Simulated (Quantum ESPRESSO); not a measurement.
# Quadrupole interaction in Al₂SiO₅

```
CELL_PARAMETERS angstrom
      7.78363     0.00000     0.00000
      0.00000     7.88722     0.00000
      0.00000     0.00000     5.55411
ATOMIC_POSITIONS crystal
  Al 0.00000 0.00000 0.24210
  Al 0.00000 0.00000 0.75790
  Al 0.50000 0.50000 0.25790
  Al 0.50000 0.50000 0.74210
  Al 0.12991 0.63841 0.00000
  Al 0.87009 0.36159 0.00000
  Al 0.62991 0.86159 0.50000
  Al 0.37009 0.13841 0.50000
  Si 0.24584 0.25126 0.00000
  Si 0.75416 0.74874 0.00000
  Si 0.74584 0.24874 0.50000
  Si 0.25416 0.75126 0.50000
  O  0.72940 0.36711 0.73989
  O  0.27060 0.63289 0.26011
  O  0.27060 0.63289 0.73989
  O  0.72940 0.36711 0.26011
  O  0.22940 0.13289 0.76011
  O  0.77060 0.86711 0.23989
  O  0.77060 0.86711 0.76011
  O  0.22940 0.13289 0.23989
  O  0.39731 0.90010 0.50000
  O  0.60269 0.09990 0.50000
  O  0.89731 0.59990 0.00000
  O  0.10269 0.40010 0.00000
  O  0.42286 0.36256 0.50000
  O  0.57714 0.63744 0.50000
  O  0.92286 0.13744 0.00000
  O  0.07714 0.86256 0.00000
  O  0.42467 0.36222 0.00000
  O  0.57533 0.63778 0.00000
  O  0.92467 0.13778 0.50000
  O  0.07533 0.86222 0.50000
```
The geometry is a computed Materials Project entry, not a measured one. It is Al2SiO5 in Pnnm; whether this form has been observed was not checked. Stability against distortions was not tested. Forces on the atoms reach 0.13 eV/Å at this level.

Computed: field gradients by the PAW reconstruction of the field gradient on a scalar-relativistic PBE ground state (a modified build of Quantum ESPRESSO, JTH datasets), 22.5 Ha, k-mesh 3×3×4 through Γ.

```json
[
 {"site": "Al1 (atoms 1, 2, 3, 4)", "site symmetry": "2", "Vzz (10²¹ V/m²)": "3.96", "η_Q": "0.16", "∣C_Q∣ (MHz)": "14.0 (²⁷Al)"},
 {"site": "Al2 (atoms 5, 6, 7, 8)", "site symmetry": "m", "Vzz (10²¹ V/m²)": "1.41", "η_Q": "0.72", "∣C_Q∣ (MHz)": "5.01 (²⁷Al)"},
 {"site": "Si (atoms 9, 10, 11, 12)", "site symmetry": "m", "Vzz (10²¹ V/m²)": "1.78", "η_Q": "0.53", "∣C_Q∣ (MHz)": "–"},
 {"site": "O1 (atoms 13, 14, 15, 16, 17, 18, …)", "site symmetry": "1", "Vzz (10²¹ V/m²)": "-7.13", "η_Q": "0.55", "∣C_Q∣ (MHz)": "4.41 (¹⁷O)"},
 {"site": "O2 (atoms 21, 22, 23, 24)", "site symmetry": "m", "Vzz (10²¹ V/m²)": "4.44", "η_Q": "0.80", "∣C_Q∣ (MHz)": "2.75 (¹⁷O)"},
 {"site": "O3 (atoms 25, 26, 27, 28)", "site symmetry": "m", "Vzz (10²¹ V/m²)": "-4.93", "η_Q": "0.21", "∣C_Q∣ (MHz)": "3.05 (¹⁷O)"},
 {"site": "O4 (atoms 29, 30, 31, 32)", "site symmetry": "m", "Vzz (10²¹ V/m²)": "-6.21", "η_Q": "0.88", "∣C_Q∣ (MHz)": "3.85 (¹⁷O)"}
]
```

Quadrupole moments taken as inputs (sizes, barn, from the tables of PySCF and pymatgen): ²⁷Al 0.1466, ¹⁷O 0.0256.

Principal values are ordered |Vxx| ≤ |Vyy| ≤ |Vzz|, η = (Vxx − Vyy)/Vzz, and C_Q = eQVzz/h is given by its size. Cores are frozen. Against all-electron runs on small test molecules, this scheme's |Vzz| missed by −7 % on Al, −6 % on Si, −2 to +6 % on O.
